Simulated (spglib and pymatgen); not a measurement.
**NaCNO in R3m**

Space group R3m, hexagonal axes (No. 160); a = b = 3.673 Å, c = 15.195 Å, α = β = 90.00°, γ = 120.00°

```
atom  site  symmetry       x       y       z
----  ----  --------  ------  ------  ------
Na      3a        3m  0.0000  0.0000  0.5052
C       3a        3m  0.0000  0.0000  0.0008
N       3a        3m  0.0000  0.0000  0.9222
O       3a        3m  0.0000  0.0000  0.0818
```

The cell is strained by +2 % along [001]; perpendicular directions and fractional coordinates are kept.

Which space group has the crystal after this change?

Trigonal, point group 3m (order 6, from 6), Pearson symbol hR4. Sites in one of the equivalent settings:

Space group R3m, hexagonal axes (No. 160); a = b = 3.673 Å, c = 15.499 Å, α = β = 90.00°, γ = 120.00°

| atom | site | symmetry | x | y | z |
|---|---|---|---|---|---|
| Na | 3a | 3m | 0.0000 | 0.0000 | 0.5052 |
| C | 3a | 3m | 0.0000 | 0.0000 | 0.0008 |
| N | 3a | 3m | 0.0000 | 0.0000 | 0.9222 |
| O | 3a | 3m | 0.0000 | 0.0000 | 0.0818 |

Structure: Materials Project mp-546500, relaxed with DFT. Analysis: spglib and pymatgen, 0.01 Å.
